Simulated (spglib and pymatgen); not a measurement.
**Hf$_{5}$Te$_{4}$: a form to analyse**

Space group I4/m (No. 87); a = b = 10.704 Å, c = 3.788 Å, α = β = γ = 90.00°

```
atom  site  symmetry       x       y       z
----  ----  --------  ------  ------  ------
Hf      8h       m..  0.3681  0.3101  0.0000
Hf      2a     4/m..  0.0000  0.0000  0.0000
Te      8h       m..  0.2840  0.0516  0.0000
```

**Question.** List the spots of the zero-order Laue zone for the beam along [001].

**Answer.** one of each Friedel pair, out to 0.48 1/Å (kinematic intensities, thin crystal, no double diffraction; above 0.5 % of the strongest):

| hkl | g (1/Å) | d (Å) | I (%) |
|---|---|---|---|
| 110 | 0.132 | 7.569 | 14 |
| 1 -1 0 | 0.132 | 7.569 | 14 |
| 200 | 0.187 | 5.352 | 4.6 |
| 020 | 0.187 | 5.352 | 4.6 |
| 220 | 0.264 | 3.785 | 9.8 |
| 2 -2 0 | 0.264 | 3.785 | 9.8 |
| 400 | 0.374 | 2.676 | 2.3 |
| 040 | 0.374 | 2.676 | 2.3 |
| 330 | 0.396 | 2.523 | 72 |
| 3 -3 0 | 0.396 | 2.523 | 72 |
| 4 -2 0 | 0.418 | 2.394 | 100 |
| 240 | 0.418 | 2.394 | 100 |
| 510 | 0.476 | 2.099 | 18 |
| 5 -1 0 | 0.476 | 2.099 | 10 |
| 150 | 0.476 | 2.099 | 10 |
| 1 -5 0 | 0.476 | 2.099 | 18 |

The structure is the DFT-relaxed one (GGA, GGA+U or r2SCAN) of Materials Project entry mp-12884. Analysis: spglib and pymatgen, 0.01 Å.
